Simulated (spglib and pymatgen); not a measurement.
Space group I4/mmm (No. 139); a = b = 5.909 Å, c = 5.462 Å, α = β = γ = 90.00°

| atom | site | symmetry | x | y | z |
|---|---|---|---|---|---|
| Rb | 2a | 4/mmm | 0.0000 | 0.0000 | 0.0000 |

The cell is strained by +2 % along [110]; perpendicular directions and fractional coordinates are kept.

**Question.** What space group results, and how do the sites split?

**Answer.** Orthorhombic, point group mmm (order 8, from 16), Pearson symbol oF4. Sites in one of the equivalent settings:

Space group Fmmm (No. 69); a = 5.4617 Å, b = 8.3566 Å, c = 8.5237 Å, α = β = γ = 90.00°

| atom | site | symmetry | x | y | z |
|---|---|---|---|---|---|
| Rb | 4a | mmm | 0.0000 | 0.0000 | 0.0000 |

Structure: Materials Project mp-639755, relaxed with DFT. Analysis: spglib and pymatgen, 0.01 Å.
